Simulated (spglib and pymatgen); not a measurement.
**Fe2TeO6 in P4₂/mnm**

Space group P4₂/mnm (No. 136); a = b = 4.415 Å, c = 8.947 Å, α = β = γ = 90.00°

| atom | site | symmetry | x | y | z |
|---|---|---|---|---|---|
| Fe | 4e | 2.mm | 0.0000 | 0.0000 | 0.1673 |
| Te | 2b | m.mm | 0.0000 | 0.0000 | 0.5000 |
| O | 8j | ..m | 0.1968 | 0.1968 | 0.3316 |
| O | 4f | m.2m | 0.1907 | 0.1907 | 0.0000 |

In the conventional cell, repeated periodically, the Te atom at (0.0000, 0.0000, 0.5000) of the first cell is replaced by Sc; no atom relaxes.

Give the symmetry of the changed crystal and its independent sites.

Orthorhombic, point group mmm (order 8, from 16), Pearson symbol oS36. (No energy is implied.) Sites in one of the equivalent settings:

Space group Cmmm (No. 65); a = b = 6.243 Å, c = 8.947 Å, α = β = γ = 90.00°

```csv
atom,site,symmetry,x,y,z
Fe,4l,mm2,0.0000,0.5000,0.3327
Fe,4k,mm2,0.0000,0.0000,0.1673
Te,2b,mmm,0.0000,0.5000,0.0000
Sc,2d,mmm,0.5000,0.5000,0.5000
O,8n,m..,0.0000,0.1968,0.3316
O,8o,.m.,0.3032,0.0000,0.1684
O,4i,m2m,0.0000,0.1907,0.0000
O,4h,2mm,0.1907,0.5000,0.5000
```

Coordinates from mp-21437 of the Materials Project (computed, not measured). By spglib and pymatgen, symprec 0.01 Å.
